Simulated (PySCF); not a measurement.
1,1-difluoropropane (C₃H₆F₂), SMILES CCC(F)F. Atoms are numbered in the order given.

```xyz
11

C     -1.7105     0.4833     0.0000
C     -0.8170    -0.7566     0.0000
C      0.6628    -0.4215     0.0000
F      0.9840     0.3257    -1.1061
F      0.9840     0.3257     1.1061
H     -1.5156     1.1062     0.8948
H     -2.7814     0.2025     0.0000
H     -1.5156     1.1062    -0.8948
H     -1.0134    -1.3912    -0.8899
H     -1.0134    -1.3912     0.8899
H      1.3159    -1.3256     0.0000
```
Charge 0, spin multiplicity 1.

Geometry: PBE-D3(BJ)/def2-SVP. One conformer was computed; it need not be the lowest.

Calculation: PBE-D3(BJ)/def2-SVP run with PySCF 2.14.0.

Frequencies are harmonic and unscaled.

Computed normal modes with their intensities:
```tsv
mode	ν (cm⁻¹)	IR (km/mol)	moving atoms (share of kinetic energy)
1	113	0.2	F 39 %, H 35 %, C 27 %
2	218	0.0	H 85 %, F 12 %
3	244	5.4	C 46 %, F 31 %, H 23 %
4	383	0.1	F 42 %, H 37 %, C 21 %
5	492	4.5	F 72 %, C 20 %
6	669	4.8	C 42 %, F 36 %, H 22 %
7	766	0.0	H 81 %, C 14 %
8	861	9.3	C 68 %, H 27 %
9	968	25.0	H 63 %, C 28 %, F 9 %
10	980	97.9	H 45 %, C 32 %, F 23 %
11	1086	18.5	C 61 %, H 38 %
12	1117	69.7	C 51 %, H 38 %, F 11 %
13	1129	78.9	C 50 %, H 27 %, F 23 %
14	1241	7.8	H 85 %, C 13 %
15	1319	1.1	H 79 %, C 21 %
16	1341	24.3	C 51 %, H 48 %
17	1349	30.0	H 80 %, C 19 %
18	1363	23.8	H 72 %, C 28 %
19	1400	6.0	H 91 %, C 9 %
20	1417	3.1	H 97 %
21	1438	18.0	H 93 %
22	2964	45.8	H 92 %
23	2988	10.0	H 97 %
24	2990	39.4	H 94 %
25	3037	8.4	H 91 %, C 9 %
26	3082	11.8	H 90 %, C 10 %
27	3082	13.1	H 91 %, C 9 %
```
